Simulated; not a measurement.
Relaxation path of Al(Me)2(OH2) (reference geometry (rough xTB geometry)). Level of theory: PBE0/def2-TZVP, unrestricted as run.

```xyz
12

Al     0.4086     0.7318     0.5767
C      1.6944     0.0286    -0.8509
H      1.6646    -1.0633    -0.9663
H      2.7233     0.2632    -0.5517
H      1.5717     0.4502    -1.8569
C     -0.8054    -0.6279     1.5219
H     -1.1417    -1.4691     0.9001
H     -1.7112    -0.1694     1.9412
H     -0.2860    -1.0796     2.3729
O     -1.1128     1.0778    -0.7946
H     -1.0346     1.1379    -1.7518
H     -1.9707     0.7198    -0.5406
```
Charge 0, spin multiplicity 2.

Energy above the end point at the optimiser's evaluations (trial steps that it rejected included):

(evaluation, kcal/mol): (1, 3.23); (2, 1.20); (4, 0.34); (5, 0.19); (6, 0.08); (8, 0.05); (9, 0.02); (10, 0.02); (12, 0.00); (13, 0.00); (14, 0.01); (15, 0.00); (17, 0.00); (18, 0.00); (19, 0.00); (21, 0.00); (22, 0.00); (23, 0.00); (25, 0.00); (26, 0.00)

Distances along the way (Å):

```
evaluation  Al1–C6  Al1–C2  Al1–O10
----------  ------  ------  -------
1             2.05    2.05     2.08
6             1.99    1.99     2.08
11            1.99    1.99     2.08
16            1.99    1.99     2.08
21            1.99    1.99     2.08
26            1.99    1.99     2.08
```

Outcome: the intended bonds are there, in a shape that is pyramidal, angles summing to 308°; minimum (Cs). Another start of this set ends 0.42 kcal/mol lower at this level (pyramidal, angles summing to 315°; that end against this one: another conformation, C–Al–O–H torsions 28/94/145/148° against 1/119°; C1). <S²> = 0.75.
